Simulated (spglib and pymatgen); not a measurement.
# TaTe4I in P-1

Space group P-1 (No. 2); a = 6.7723 Å, b = 8.0793 Å, c = 8.9191 Å, α = 113.80°, β = 102.01°, γ = 101.08°

| atom | site | symmetry | x | y | z |
|---|---|---|---|---|---|
| Ta | 2i | 1 | 0.2496 | 0.0008 | 0.9993 |
| Te | 2i | 1 | 0.1219 | 0.3248 | 0.1753 |
| Te | 2i | 1 | 0.0236 | 0.8712 | 0.1908 |
| Te | 2i | 1 | 0.6135 | 0.1426 | 0.2984 |
| Te | 2i | 1 | 0.4594 | 0.7506 | 0.0682 |
| I | 2i | 1 | 0.2464 | 0.3981 | 0.5676 |

Question: Decompose the zone-centre vibrations into irreducible representations and say which are IR or Raman active.

Answer: Point group -1, 12 atoms in the primitive cell, 36 modes. Γ = 18Ag + 18Au. Acoustic: 3Au. IR active: 15Au. Raman active: 18Ag. Silent: none. (Labels as in phonopy's character tables, standard setting.)

Structure: Materials Project mp-28691, relaxed with DFT. By spglib and pymatgen, symprec 0.01 Å.
